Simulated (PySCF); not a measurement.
Gas-phase reaction: 2 N + 2 H ⇌ N₂H₂

Energies from PySCF, thermal terms from the rigid-rotor harmonic-oscillator model, ideal gas at 1 bar. The comparison is the NASA 1993 polynomial table, which mixes measured and estimated data. † marks an energy on the PBE0/def2-TZVP geometry and frequencies. MP2 and CCSD(T) freeze the core. Open shells (unrestricted): N (multiplicity 4), H (multiplicity 2); the rest are closed-shell singlets. MP2 isn't extrapolated to the basis-set limit; its ΔH°(298 K) is -1063.1 kJ in def2-SVP and -1135.3 kJ in def2-TZVPP. CCSD(T) isn't extrapolated to the basis-set limit; its ΔH°(298 K) is -1059.6 kJ in def2-SVP and -1121.0 kJ in def2-TZVPP. The harmonic model lacks anharmonicity and excited electronic states, which grow with temperature; levels with a mode under 35 cm⁻¹ are left out. The table's entry may be an old estimate for N₂H₂ (not checked at source).

| level | ΔH°(298 K), kJ | minus table | ΔG°(1400 K), kJ |
|---|---|---|---|
| table | -1169.5 | - | -685.3 |
| CCSD(T)/def2-TZVPP† | -1121.0 | 48.5 | -634.6 |
| MP2/def2-SVP† | -1063.1 | 106.4 | -576.7 |
| MP2/def2-TZVPP† | -1135.3 | 34.2 | -648.9 |
| r2SCAN/def2-TZVP† | -1149.1 | 20.4 | -662.6 |
| ωB97X-V/def2-TZVP† | -1190.5 | -21.0 | -704.1 |
